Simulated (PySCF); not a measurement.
Gas-phase reaction: 2 SiHF + SiH2F2 → 2 SiH2F + SiF2

Method: PySCF energies (xtb for GFN2) plus ideal-gas RRHO corrections (1 bar). † marks an energy on the PBE0/def2-TZVP geometry and frequencies; other levels use their own. MP2 and CCSD(T) freeze the core. 6-31G* has spherical d functions here. Open shells (unrestricted): SiH2F (multiplicity 2); the rest are closed-shell singlets. GFN2 has no spin-polarisation term. B3LYP is the form with VWN-RPA correlation. SiHF, SiH2F: computed as isolated molecules; such fragments, hydroxides, amides, oligomers or adducts are transient or little studied in the gas. MP2 isn't extrapolated to the basis-set limit; its ΔH°(298 K) is 72.3 kJ in def2-SVP and 74.2 kJ in def2-TZVPP. CCSD(T) isn't extrapolated to the basis-set limit; its ΔH°(298 K) is 91.6 kJ in def2-SVP and 91.6 kJ in def2-TZVPP. The harmonic model lacks anharmonicity and excited electronic states, which grow with temperature; levels with a mode under 35 cm⁻¹ are left out.

ΔH° and ΔS° at 298 K: B3LYP/6-31G* 80 kJ, 16 J/K; CCSD(T)/def2-SVP† 92 kJ, 16 J/K; GFN2-xTB 169 kJ, 15 J/K; M06-2X/def2-TZVP† 77 kJ, 16 J/K; MP2/def2-TZVPP† 74 kJ, 16 J/K; PBE0/def2-SVP† 61 kJ, 16 J/K.

**Question.** With the heat capacities included, give log10 K (1 bar) at 800, 1000, 1600, 1800, 2500 K from B3LYP/6-31G*, CCSD(T)/def2-SVP†, GFN2-xTB, M06-2X/def2-TZVP†, MP2/def2-TZVPP†, PBE0/def2-SVP†.

**Answer.** 
```csv
T (K),B3LYP/6-31G*,CCSD(T)/def2-SVP†,GFN2-xTB,M06-2X/def2-TZVP†,MP2/def2-TZVPP†,PBE0/def2-SVP†
800,-4.3,-5.1,-10.2,-4.1,-4.0,-3.1
1000,-3.3,-3.9,-7.9,-3.1,-3.0,-2.3
1600,-1.7,-2.1,-4.6,-1.6,-1.5,-1.1
1800,-1.4,-1.8,-4.0,-1.3,-1.3,-0.9
2500,-0.8,-1.0,-2.7,-0.7,-0.7,-0.4
```
